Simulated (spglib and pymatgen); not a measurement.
This cell was written in a non-standard basis with a shifted origin.

```
CELL_PARAMETERS angstrom
     -8.95639   -10.75018    -1.09122
      1.20302    -2.27123     3.58508
     -3.64069     4.95177    -1.06891
ATOMIC_POSITIONS crystal
  In 0.00625 0.38872 0.81474
  In 0.50625 0.88872 0.06474
  In 0.68321 0.38872 0.65322
  In 0.18321 0.88872 0.90322
  In 0.33129 0.38872 0.47726
  In 0.50825 0.88872 0.56574
  In 0.00825 0.38872 0.31574
  In 0.83129 0.88872 0.72726
  Zr 0.66141 0.38872 0.14232
  Zr 0.35309 0.38872 0.98816
  Zr 0.85309 0.88872 0.23816
  Zr 0.16141 0.88872 0.39232
```

### Question
What is the symmetry of this crystal? Give space group, standard cell and sites.

### Answer
Tetragonal, point group 4/mmm, Pearson symbol tI24; the primitive cell holds 12 atoms. Sites, in one of the equivalent choices of origin:

Space group I4₁/amd, origin choice 1 (No. 141); a = b = 4.411 Å, c = 27.367 Å, α = β = γ = 90.00°

| atom | site | symmetry | x | y | z |
|---|---|---|---|---|---|
| Zr | 8e | 2mm. | 0.0000 | 0.0000 | 0.4229 |
| In | 8e | 2mm. | 0.0000 | 0.0000 | 0.2495 |
| In | 8e | 2mm. | 0.0000 | 0.0000 | 0.0880 |

Structure: Materials Project mp-20800, relaxed with DFT. By spglib and pymatgen, symprec 0.01 Å.
